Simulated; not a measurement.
This concerns the formation energy of the neutral Mg_i + V_B in BN (P6₃/mmc). Reaction: Mg (hcp) + 99 BN (P6₃/mmc) + 1/2 N2 (gas) → cell A.

Cell A: a supercell of 200 sites of BN (P6₃/mmc) with one empty B site amid 3 N; Mg off the lattice sites (4 N at 1.93–2.19 Å); the closest two of these centres are 1.2 Å apart; partly filled levels (a metallic host or states in the gap) with PBE; an odd number of electrons; spin state with PBE: parallel moments, net moment 1.0 μB a cell, k-point mesh 2×2×2.
```yaml
crystal:
  lattice:
    - [12.52900, 0.00000, 0.00000]
    - [-6.26450, 10.85043, 0.00000]
    - [0.00000, 0.00000, 13.23261]
  atoms:
    - { symbol: B, position: [0.06668, 0.13336, 0.12374] }
    - { symbol: B, position: [0.13222, 0.06577, 0.36903] }
    - { symbol: N, position: [0.06623, 0.13310, 0.37132] }
    - { symbol: N, position: [0.13332, 0.06668, 0.12326] }
    - { symbol: B, position: [0.06656, 0.13321, 0.62556] }
    - { symbol: B, position: [0.13329, 0.06664, 0.87601] }
    - { symbol: N, position: [0.06666, 0.13333, 0.87562] }
    - { symbol: N, position: [0.13331, 0.06660, 0.62566] }
    - { symbol: B, position: [0.06668, 0.33332, 0.12374] }
    - { symbol: B, position: [0.13327, 0.26663, 0.37120] }
    - { symbol: N, position: [0.06623, 0.33314, 0.37132] }
    - { symbol: N, position: [0.13333, 0.26666, 0.12399] }
    - { symbol: B, position: [0.06656, 0.33335, 0.62556] }
    - { symbol: B, position: [0.13325, 0.26662, 0.87645] }
    - { symbol: N, position: [0.06666, 0.33333, 0.87562] }
    - { symbol: N, position: [0.13334, 0.26667, 0.62757] }
    - { symbol: B, position: [0.06664, 0.53329, 0.12306] }
    - { symbol: B, position: [0.13222, 0.46645, 0.36903] }
    - { symbol: N, position: [0.06679, 0.53358, 0.36938] }
    - { symbol: N, position: [0.13332, 0.46665, 0.12326] }
    - { symbol: B, position: [0.06673, 0.53346, 0.62427] }
    - { symbol: B, position: [0.13329, 0.46665, 0.87601] }
    - { symbol: N, position: [0.06666, 0.53333, 0.87530] }
    - { symbol: N, position: [0.13331, 0.46671, 0.62566] }
    - { symbol: B, position: [0.06662, 0.73331, 0.12277] }
    - { symbol: B, position: [0.13338, 0.66677, 0.36889] }
    - { symbol: N, position: [0.06736, 0.73368, 0.36898] }
    - { symbol: N, position: [0.13333, 0.66666, 0.12245] }
    - { symbol: B, position: [0.06685, 0.73343, 0.62384] }
    - { symbol: B, position: [0.13333, 0.66666, 0.87529] }
    - { symbol: N, position: [0.06666, 0.73333, 0.87506] }
    - { symbol: N, position: [0.13334, 0.66669, 0.62335] }
    - { symbol: B, position: [0.06664, 0.93336, 0.12306] }
    - { symbol: B, position: [0.13338, 0.86662, 0.36889] }
    - { symbol: N, position: [0.06679, 0.93321, 0.36938] }
    - { symbol: N, position: [0.13333, 0.86667, 0.12245] }
    - { symbol: B, position: [0.06673, 0.93327, 0.62427] }
    - { symbol: B, position: [0.13333, 0.86667, 0.87529] }
    - { symbol: N, position: [0.06666, 0.93334, 0.87530] }
    - { symbol: N, position: [0.13334, 0.86666, 0.62335] }
    - { symbol: B, position: [0.26672, 0.13343, 0.12430] }
    - { symbol: B, position: [0.33278, 0.06555, 0.36769] }
    - { symbol: N, position: [0.26418, 0.13031, 0.36717] }
    - { symbol: N, position: [0.33334, 0.06668, 0.12331] }
    - { symbol: B, position: [0.26617, 0.13255, 0.62895] }
    - { symbol: B, position: [0.33331, 0.06663, 0.87628] }
    - { symbol: N, position: [0.26666, 0.13333, 0.87649] }
    - { symbol: N, position: [0.33329, 0.06659, 0.62695] }
    - { symbol: B, position: [0.26675, 0.33337, 0.12536] }
    - { symbol: B, position: [0.33156, 0.26378, 0.37280] }
    - { symbol: N, position: [0.26591, 0.33296, 0.37234] }
    - { symbol: N, position: [0.33335, 0.26669, 0.12533] }
    - { symbol: B, position: [0.26595, 0.33298, 0.63269] }
    - { symbol: B, position: [0.33321, 0.26658, 0.87776] }
    - { symbol: N, position: [0.26664, 0.33332, 0.87739] }
    - { symbol: N, position: [0.33302, 0.26633, 0.63482] }
    - { symbol: B, position: [0.26672, 0.53329, 0.12430] }
    - { symbol: B, position: [0.33156, 0.46778, 0.37280] }
    - { symbol: N, position: [0.26418, 0.53387, 0.36717] }
    - { symbol: N, position: [0.33335, 0.46666, 0.12533] }
    - { symbol: B, position: [0.26617, 0.53362, 0.62895] }
    - { symbol: B, position: [0.33321, 0.46663, 0.87776] }
    - { symbol: N, position: [0.26666, 0.53333, 0.87649] }
    - { symbol: N, position: [0.33302, 0.46668, 0.63482] }
    - { symbol: B, position: [0.26669, 0.73331, 0.12277] }
    - { symbol: B, position: [0.33278, 0.66722, 0.36769] }
    - { symbol: N, position: [0.26632, 0.73368, 0.36898] }
    - { symbol: N, position: [0.33334, 0.66666, 0.12331] }
    - { symbol: B, position: [0.26657, 0.73343, 0.62384] }
    - { symbol: B, position: [0.33331, 0.66669, 0.87628] }
    - { symbol: N, position: [0.26667, 0.73333, 0.87506] }
    - { symbol: N, position: [0.33329, 0.66671, 0.62695] }
    - { symbol: B, position: [0.26669, 0.93338, 0.12277] }
    - { symbol: B, position: [0.33323, 0.86662, 0.36889] }
    - { symbol: N, position: [0.26632, 0.93264, 0.36898] }
    - { symbol: N, position: [0.33334, 0.86667, 0.12245] }
    - { symbol: B, position: [0.26657, 0.93315, 0.62384] }
    - { symbol: B, position: [0.33334, 0.86667, 0.87529] }
    - { symbol: N, position: [0.26667, 0.93334, 0.87506] }
    - { symbol: N, position: [0.33331, 0.86666, 0.62335] }
    - { symbol: B, position: [0.46671, 0.13343, 0.12430] }
    - { symbol: B, position: [0.53355, 0.06577, 0.36903] }
    - { symbol: N, position: [0.46613, 0.13031, 0.36717] }
    - { symbol: N, position: [0.53335, 0.06668, 0.12326] }
    - { symbol: B, position: [0.46638, 0.13255, 0.62895] }
    - { symbol: B, position: [0.53335, 0.06664, 0.87601] }
    - { symbol: N, position: [0.46667, 0.13333, 0.87649] }
    - { symbol: N, position: [0.53329, 0.06660, 0.62566] }
    - { symbol: B, position: [0.46676, 0.33352, 0.12638] }
    - { symbol: B, position: [0.53222, 0.26378, 0.37280] }
    - { symbol: N, position: [0.45968, 0.31935, 0.38558] }
    - { symbol: N, position: [0.53334, 0.26669, 0.12533] }
    - { symbol: B, position: [0.46532, 0.33065, 0.63824] }
    - { symbol: B, position: [0.53337, 0.26658, 0.87776] }
    - { symbol: N, position: [0.46667, 0.33333, 0.87786] }
    - { symbol: N, position: [0.53332, 0.26633, 0.63482] }
    - { symbol: B, position: [0.46676, 0.53324, 0.12638] }
    - { symbol: Mg, position: [0.53333, 0.46667, 0.46766] }
    - { symbol: N, position: [0.45968, 0.54032, 0.38558] }
    - { symbol: N, position: [0.53333, 0.46667, 0.12596] }
    - { symbol: B, position: [0.46532, 0.53468, 0.63824] }
    - { symbol: B, position: [0.53333, 0.46667, 0.87887] }
    - { symbol: N, position: [0.46667, 0.53333, 0.87786] }
    - { symbol: N, position: [0.53333, 0.46667, 0.63318] }
    - { symbol: B, position: [0.46671, 0.73328, 0.12430] }
    - { symbol: B, position: [0.53222, 0.66844, 0.37280] }
    - { symbol: N, position: [0.46613, 0.73582, 0.36717] }
    - { symbol: N, position: [0.53334, 0.66665, 0.12533] }
    - { symbol: B, position: [0.46638, 0.73383, 0.62895] }
    - { symbol: B, position: [0.53337, 0.66679, 0.87776] }
    - { symbol: N, position: [0.46667, 0.73334, 0.87649] }
    - { symbol: N, position: [0.53332, 0.66698, 0.63482] }
    - { symbol: B, position: [0.46671, 0.93336, 0.12306] }
    - { symbol: B, position: [0.53355, 0.86778, 0.36903] }
    - { symbol: N, position: [0.46642, 0.93321, 0.36938] }
    - { symbol: N, position: [0.53335, 0.86668, 0.12326] }
    - { symbol: B, position: [0.46654, 0.93327, 0.62427] }
    - { symbol: B, position: [0.53335, 0.86671, 0.87601] }
    - { symbol: N, position: [0.46667, 0.93334, 0.87530] }
    - { symbol: N, position: [0.53329, 0.86669, 0.62566] }
    - { symbol: B, position: [0.66668, 0.13336, 0.12374] }
    - { symbol: B, position: [0.73352, 0.06676, 0.37185] }
    - { symbol: N, position: [0.66686, 0.13310, 0.37132] }
    - { symbol: N, position: [0.73335, 0.06667, 0.12334] }
    - { symbol: B, position: [0.66665, 0.13321, 0.62556] }
    - { symbol: B, position: [0.73335, 0.06668, 0.87548] }
    - { symbol: N, position: [0.66667, 0.13333, 0.87562] }
    - { symbol: N, position: [0.73331, 0.06665, 0.62433] }
    - { symbol: B, position: [0.66663, 0.33337, 0.12536] }
    - { symbol: B, position: [0.73337, 0.26663, 0.37120] }
    - { symbol: N, position: [0.66704, 0.33296, 0.37234] }
    - { symbol: N, position: [0.73334, 0.26666, 0.12399] }
    - { symbol: B, position: [0.66702, 0.33298, 0.63269] }
    - { symbol: B, position: [0.73338, 0.26662, 0.87645] }
    - { symbol: N, position: [0.66668, 0.33332, 0.87739] }
    - { symbol: N, position: [0.73333, 0.26667, 0.62757] }
    - { symbol: B, position: [0.66648, 0.53324, 0.12638] }
    - { symbol: B, position: [0.73622, 0.46778, 0.37280] }
    - { symbol: N, position: [0.68065, 0.54032, 0.38558] }
    - { symbol: N, position: [0.73331, 0.46666, 0.12533] }
    - { symbol: B, position: [0.66935, 0.53468, 0.63824] }
    - { symbol: B, position: [0.73342, 0.46663, 0.87776] }
    - { symbol: N, position: [0.66667, 0.53333, 0.87786] }
    - { symbol: N, position: [0.73367, 0.46668, 0.63482] }
    - { symbol: B, position: [0.66663, 0.73325, 0.12536] }
    - { symbol: B, position: [0.73622, 0.66844, 0.37280] }
    - { symbol: N, position: [0.66704, 0.73409, 0.37234] }
    - { symbol: N, position: [0.73331, 0.66665, 0.12533] }
    - { symbol: B, position: [0.66702, 0.73405, 0.63269] }
    - { symbol: B, position: [0.73342, 0.66679, 0.87776] }
    - { symbol: N, position: [0.66668, 0.73336, 0.87739] }
    - { symbol: N, position: [0.73367, 0.66698, 0.63482] }
    - { symbol: B, position: [0.66668, 0.93332, 0.12374] }
    - { symbol: B, position: [0.73337, 0.86673, 0.37120] }
    - { symbol: N, position: [0.66686, 0.93377, 0.37132] }
    - { symbol: N, position: [0.73334, 0.86667, 0.12399] }
    - { symbol: B, position: [0.66665, 0.93344, 0.62556] }
    - { symbol: B, position: [0.73338, 0.86675, 0.87645] }
    - { symbol: N, position: [0.66667, 0.93334, 0.87562] }
    - { symbol: N, position: [0.73333, 0.86666, 0.62757] }
    - { symbol: B, position: [0.86667, 0.13333, 0.12356] }
    - { symbol: B, position: [0.93324, 0.06676, 0.37185] }
    - { symbol: N, position: [0.86667, 0.13333, 0.37288] }
    - { symbol: N, position: [0.93333, 0.06667, 0.12334] }
    - { symbol: B, position: [0.86667, 0.13333, 0.62408] }
    - { symbol: B, position: [0.93332, 0.06668, 0.87548] }
    - { symbol: N, position: [0.86667, 0.13333, 0.87502] }
    - { symbol: N, position: [0.93335, 0.06665, 0.62433] }
    - { symbol: B, position: [0.86664, 0.33332, 0.12374] }
    - { symbol: B, position: [0.93324, 0.26648, 0.37185] }
    - { symbol: N, position: [0.86690, 0.33314, 0.37132] }
    - { symbol: N, position: [0.93333, 0.26665, 0.12334] }
    - { symbol: B, position: [0.86679, 0.33335, 0.62556] }
    - { symbol: B, position: [0.93332, 0.26665, 0.87548] }
    - { symbol: N, position: [0.86667, 0.33333, 0.87562] }
    - { symbol: N, position: [0.93335, 0.26669, 0.62433] }
    - { symbol: B, position: [0.86657, 0.53329, 0.12430] }
    - { symbol: B, position: [0.93423, 0.46645, 0.36903] }
    - { symbol: N, position: [0.86969, 0.53387, 0.36717] }
    - { symbol: N, position: [0.93332, 0.46665, 0.12326] }
    - { symbol: B, position: [0.86745, 0.53362, 0.62895] }
    - { symbol: B, position: [0.93336, 0.46665, 0.87601] }
    - { symbol: N, position: [0.86667, 0.53333, 0.87649] }
    - { symbol: N, position: [0.93340, 0.46671, 0.62566] }
    - { symbol: B, position: [0.86657, 0.73328, 0.12430] }
    - { symbol: B, position: [0.93445, 0.66722, 0.36769] }
    - { symbol: N, position: [0.86969, 0.73582, 0.36717] }
    - { symbol: N, position: [0.93332, 0.66666, 0.12331] }
    - { symbol: B, position: [0.86745, 0.73383, 0.62895] }
    - { symbol: B, position: [0.93337, 0.66669, 0.87628] }
    - { symbol: N, position: [0.86667, 0.73334, 0.87649] }
    - { symbol: N, position: [0.93341, 0.66671, 0.62695] }
    - { symbol: B, position: [0.86664, 0.93332, 0.12374] }
    - { symbol: B, position: [0.93423, 0.86778, 0.36903] }
    - { symbol: N, position: [0.86690, 0.93377, 0.37132] }
    - { symbol: N, position: [0.93332, 0.86668, 0.12326] }
    - { symbol: B, position: [0.86679, 0.93344, 0.62556] }
    - { symbol: B, position: [0.93336, 0.86671, 0.87601] }
    - { symbol: N, position: [0.86667, 0.93334, 0.87562] }
    - { symbol: N, position: [0.93340, 0.86669, 0.62566] }
```

Reference: Mg (hcp, P6₃/mmc), 2 atoms in the cell, k-point mesh 24×24×12 on the run's own vectors. Conventional cell: a = 3.137 Å, b = 3.137 Å, c = 5.101 Å, α = 90.00°, β = 90.00°, γ = 120.00°.

Reference: BN (P6₃/mmc), 200 atoms in the cell, the relaxed perfect crystal repeated, atoms not moved again, k-point mesh 2×2×2 on the run's own vectors.

Reference: an isolated N2 molecule (singlet) in a box of 11 × 11 × 13 Å.

Computed with an electronic-structure code (plane waves, PAW), its PAW set soft_1, cutoff 420 eV, 500 eV for r2SCAN. The structures are at rest with PBE+D3(BJ), within the held lattices; other levels are single points on them. Neutral cells; Fermi-Dirac smearing of at most 0.10 eV in the solids, energies taken to zero width. The lattices are those relaxed with PBE+D3(BJ), so at other levels the solids can be strained, which adds to the spread. Larger cells are relaxed from a start prepared with the learned potential CHGNet, on a coarser mesh till forces fall under 0.03 eV/Å, which some starts already meet. A dispersion term (D3(BJ), or D4 for r2SCAN) was computed beside these levels and is taken off wherever the name lacks it. Space groups of crystals are read within 0.01 Å. No zero-point or thermal terms. Cells are local rest points, mostly with their start's symmetry. No search over spin orders was made beyond those shown. No correction for cell size. Mesh and cell size may move defect energies by 0.1 eV or more. The value holds for the reservoirs listed; other chemical potentials shift it. Cell A has symmetry P3m1 within 0.02 Å and got no random move, so less symmetric positions, which may lie lower, weren't tried.

Q: What is the computed value (r2SCAN)?

A: 2.90 eV, for Mg (hcp) + 99 BN (P6₃/mmc) + 1/2 N2 (gas) → cell A.

Q: How does the value move with the functional?

A: 
```
Functional  value (eV)  less r2SCAN
----------  ----------  -----------
PBE+D3(BJ)        2.98         0.08
r2SCAN+D4         2.74        -0.16
```

The levels shown span 0.24 eV, from r2SCAN+D4 (2.74) to PBE+D3(BJ) (2.98).

The program is a first-principles code.
